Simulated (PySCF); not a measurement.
These are B3LYP-D3(BJ)/def2-TZVP (PySCF) values and carry that method's errors. All species are isolated molecules in the gas phase. 

Reference species (SMILES): `[C@H]12C[C@H]1C2` (neutral, multiplicity 1).

```json
{
  "dipole_moment": "0.72 D",
  "HOMO–LUMO gap": "8.24 eV"
}
```

After one change: the dipole moment drops by 0.27 D; the HOMO–LUMO gap falls by 1.12 eV.

Problem. Name the change that produced these shifts. The new species is one of these.
A. `C1=CCC1`
B. `CC1=CC1`
C. `CC1C=C1`
D. `C=C=CC`

Solution. D, `C=C=CC`
